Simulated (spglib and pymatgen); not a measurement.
# KTiCu$_{3}$Se$_{4}$ structure problem

```cif
data_Cu3KSe4Ti
_chemical_formula_sum 'K1 Ti1 Cu3 Se4'
_space_group_name_H-M_alt 'P-43m'
_space_group_IT_number 215
_space_group_name_Hall 'P -4 2 3'
_cell_length_a 6.07996
_cell_length_b 6.07996
_cell_length_c 6.07996
_cell_angle_alpha 90.000
_cell_angle_beta 90.000
_cell_angle_gamma 90.000
loop_
_atom_site_label
_atom_site_type_symbol
_atom_site_symmetry_multiplicity
_atom_site_Wyckoff_symbol
_atom_site_fract_x
_atom_site_fract_y
_atom_site_fract_z
_atom_site_occupancy
K1 K 1 b 0.50000 0.50000 0.50000 1
Ti1 Ti 1 a 0.00000 0.00000 0.00000 1
Cu1 Cu 3 d 0.00000 0.00000 0.50000 1
Se1 Se 4 e 0.22479 0.22479 0.22479 1
```

Question: Which lines does a powder of this crystal give with Cu Kα radiation (λ = 1.54184 Å)?

Answer: Simulated powder pattern, Cu Kα, λ = 1.54184 Å (kinematic, ideal powder, no thermal factors, no anomalous dispersion; the 30 strongest lines at most, above 1 %, up to 2θ = 90°):

| 2θ (°) | I/Imax (%) | hkl |
|---|---|---|
| 14.57 | 33 | (100) |
| 20.66 | 1.7 | (110) |
| 25.37 | 100 | (111) |
| 36.19 | 8.2 | (211) |
| 42.03 | 96 | (220) |
| 44.72 | 8.0 | (221)+(300) |
| 49.74 | 40 | (311) |
| 54.41 | 12 | (320) |
| 56.64 | 4.1 | (321) |
| 60.95 | 14 | (400) |
| 63.04 | 2.9 | (410)+(322) |
| 65.09 | 5.7 | (411)+(330) |
| 67.10 | 13 | (331) |
| 71.05 | 1.1 | (421) |
| 76.80 | 24 | (422) |
| 78.69 | 2.2 | (500)+(430) |
| 80.56 | 4.8 | (431)+(510) |
| 82.43 | 8.9 | (511)+(333) |
| 86.13 | 6.7 | (432)+(520) |

Structure: Materials Project mp-1180688, relaxed with DFT. (spglib and pymatgen; tolerance 0.01 Å.)
